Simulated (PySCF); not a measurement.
Gas-phase reaction: Ga₂F₆ + 4 Cl + 2 HF = 2 GaHCl₂ + 4 F₂

Method: PySCF energies plus ideal-gas RRHO corrections (1 bar). † marks an energy on the PBE0/def2-TZVP geometry and frequencies; other levels use their own. MP2 and CCSD(T) freeze the core. Open shells (unrestricted): Cl (multiplicity 2, electronic degeneracy 6); the rest are closed-shell singlets. Spin-orbit splitting is ignored; it lowers the true energy and changes the entropy of Cl. Ga: all electrons, no relativistic terms. Ga₂F₆, GaHCl₂: computed as isolated molecules; such fragments, hydroxides, amides, oligomers or adducts are transient or little studied in the gas. MP2 isn't extrapolated to the basis-set limit; its ΔH°(298 K) is 1643.4 kJ in def2-SVP and 1589.6 kJ in def2-TZVPP. CCSD(T) isn't extrapolated to the basis-set limit. The harmonic model lacks anharmonicity and excited electronic states, which grow with temperature; levels with a mode under 35 cm⁻¹ are left out. Soft modes under 120 cm⁻¹ make the harmonic entropy rough for Ga₂F₆.

ΔH° and ΔS° at 298 K: CCSD(T)/def2-SVP† 1549 kJ, -40 J/K; M06-2X/def2-TZVP† 1546 kJ, -40 J/K; MP2/def2-SVP† 1643 kJ, -40 J/K; MP2/def2-TZVPP† 1590 kJ, -40 J/K; PBE/def2-SVP 1236 kJ, -41 J/K.

Problem. With the heat capacities included, give log10 K (1 bar) at 500, 1600, 1800, 2000, 2500 K from CCSD(T)/def2-SVP†, M06-2X/def2-TZVP†, MP2/def2-SVP†, MP2/def2-TZVPP†, PBE/def2-SVP.

Solution. 
```tsv
T (K)	CCSD(T)/def2-SVP†	M06-2X/def2-TZVP†	MP2/def2-SVP†	MP2/def2-TZVPP†	PBE/def2-SVP
500	-164.2	-163.8	-174.0	-168.4	-131.5
1600	-54.2	-54.0	-57.2	-55.5	-43.9
1800	-48.7	-48.6	-51.4	-49.8	-39.5
2000	-44.3	-44.2	-46.7	-45.3	-36.0
2500	-36.4	-36.4	-38.4	-37.3	-29.8
```
